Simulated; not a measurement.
PBE against PBE0 for Al(Me)3(OH2), multiplicity 1. Each level is taken at its own relaxed geometries (where no basis is named, def2-TZVP; DFT functionals carry a dispersion term only where D3 is named).

The structure compared is the lowest at PBE0 among those that both levels reach and that pass the checks made (modes over 15 cm⁻¹, clear bonding, no singlet with degenerate open orbitals and, where defined, T1 under 0.022 for singlets or 0.03 for open shells and <S²> within 0.1 of the pure value). Its geometry at PBE0:

```xyz
16

Al     0.1314    -0.1261    -0.0299
C      1.0734     1.3979    -0.8755
H      1.8427     1.0373    -1.5681
H      1.6000     2.0318    -0.1515
H      0.4158     2.0465    -1.4665
C      1.1175    -1.1994     1.2934
H      1.6924    -0.5804     1.9902
H      1.8354    -1.8669     0.8029
H      0.4571    -1.8365     1.8913
C     -1.2975    -1.0213    -1.0703
H     -1.9108    -0.3286    -1.6589
H     -1.9758    -1.6145    -0.4448
H     -0.8648    -1.7264    -1.7893
O     -1.1207     1.0059     1.1520
H     -2.0401     0.8364     0.9178
H     -0.9558     1.9443     1.0070
```
Charge 0, spin multiplicity 1.

```tsv
quantity	PBE	PBE0	PBE − PBE0
mean C–Al bond (Å)	1.988	1.977	+0.011
mean C–H bond (Å)	1.103	1.096	+0.007
mean O–Al bond (Å)	2.099	2.061	+0.038
mean O–H bond (Å)	0.975	0.964	+0.012
highest mode (cm⁻¹)	3744	3905	-160
harmonic zero-point energy (kcal/mol)	79.83	82.22	-2.39
```

The ab initio and DFT runs are restricted. Only some starts were tried; other isomers or loose complexes may lie lower. Modes are matched by rank, not by symmetry. 

PBE0 is itself an approximate functional, so these are differences between two approximations. Differences are taken before rounding.
Bonds are judged by distance (1.2 times the sum of covalent radii, 1.32 for bridging hydrogen, 1.5 where pieces are held stiffly; atoms across a flat four-ring of two O, N, S or halogen bridges, and doubly bridged s-block atoms, are not joined).
